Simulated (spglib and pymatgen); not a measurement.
Space group P2₁/c (No. 14); a = 7.181 Å, b = 12.768 Å, c = 10.370 Å, α = 90.00°, β = 103.38°, γ = 90.00°

| atom | site | symmetry | x | y | z |
|---|---|---|---|---|---|
| Rb | 4e | 1 | 0.1640 | 0.3866 | 0.3985 |
| Ga | 4e | 1 | 0.2007 | 0.0796 | 0.4001 |
| Ga | 4e | 1 | 0.5598 | 0.3981 | 0.1965 |
| Ga | 4e | 1 | 0.2905 | 0.6642 | 0.1240 |
| S | 4e | 1 | 0.2815 | 0.3317 | 0.0893 |
| S | 4e | 1 | 0.8098 | 0.3976 | 0.0901 |
| S | 4e | 1 | 0.3449 | 0.8363 | 0.0965 |
| S | 4e | 1 | 0.4286 | 0.0802 | 0.2682 |
| S | 4e | 1 | 0.0670 | 0.6345 | 0.2410 |

Question: List the strongest reflections for Cu Kα radiation (λ = 1.54184 Å).

Answer: Simulated powder pattern, Cu Kα, λ = 1.54184 Å (kinematic, ideal powder, no thermal factors, no anomalous dispersion; the 30 strongest lines at most, above 1 %, up to 2θ = 90°):

```
2θ (°)  d (Å)  I/Imax (%)       hkl
------  -----  ----------  --------
11.18   7.916          89     (011)
18.92   4.691          60     (012)
20.40   4.352          17  (-1 1 2)
22.03   4.035          28     (121)
23.74   3.748          16  (-1 2 2)
24.03   3.703          21     (102)
24.49   3.635          16     (130)
25.50   3.493          22     (200)
26.46   3.369          22     (210)
27.06   3.295          21     (131)
27.42   3.253          14     (032)
27.43   3.252          15     (013)
27.49   3.245          98  (-2 0 2)
27.85   3.203          54     (122)
27.95   3.192         100     (040)
28.49   3.133          25  (-1 3 2)
29.77   3.001          23     (211)
34.07   2.631          14  (-1 3 3)
35.12   2.555          17     (123)
35.18   2.551          15     (212)
35.60   2.522          18     (004)
39.61   2.275          33  (-2 4 2)
48.74   1.868          15  (-2 2 5)
49.21   1.851          33     (204)
49.40   1.845          49     (162)
51.24   1.783          18  (-4 0 2)
51.50   1.775          17  (-4 1 1)
54.84   1.674          15  (-2 0 6)
57.55   1.602          19     (244)
58.78   1.571          14     (360)
```

Structure: Materials Project mp-558706, relaxed with DFT. (spglib and pymatgen; tolerance 0.01 Å.)
